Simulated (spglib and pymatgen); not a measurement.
Simulated powder pattern, Co Kα, λ = 1.79026 Å (kinematic, ideal powder, no thermal factors, no anomalous dispersion; the 14 strongest lines at most, above 1 %, up to 2θ = 90°):

| 2θ (°) | I/Imax (%) |
|---|---|
| 22.23 | 58 |
| 24.97 | 34 |
| 28.79 | 35 |
| 31.47 | 100 |
| 31.70 | 31 |
| 33.48 | 31 |
| 35.46 | 85 |
| 38.29 | 69 |
| 45.22 | 35 |
| 47.64 | 30 |
| 48.09 | 34 |
| 50.05 | 36 |
| 54.73 | 43 |
| 60.36 | 28 |

**Question.** To which candidate does the pattern belong?
(A) LiLaSO, P4/nmm, origin choice 1 (No. 129), a = b = 4.0214 Å, c = 8.7721 Å, α = β = γ = 90.00°
(B) TiH2SO6, P2₁2₁2₁ (No. 19), a = 5.1512 Å, b = 8.7803 Å, c = 10.0112 Å, α = β = γ = 90.00°
(C) La4Ti3(SO2)4, C2 (No. 5), a = 18.6474 Å, b = 3.8951 Å, c = 18.0229 Å, α = γ = 90.00°, β = 110.06°
(D) BaLa2Ti3O10, Cmc2₁ (No. 36), a = 3.9191 Å, b = 29.0911 Å, c = 7.7450 Å, α = β = γ = 90.00°

**Answer.** C, La4Ti3(SO2)4, C2 (No. 5), a = 18.6474 Å, b = 3.8951 Å, c = 18.0229 Å, α = γ = 90.00°, β = 110.06°

Other candidates: LiLaSO, DFT-relaxed, Materials Project mp-1147554; BaLa2Ti3O10, DFT-relaxed, Materials Project mp-1204676; TiH2SO6, DFT-relaxed, Materials Project mp-505139.

Coordinates from mp-1223217 of the Materials Project (computed, not measured). Analysis: spglib and pymatgen, 0.01 Å.
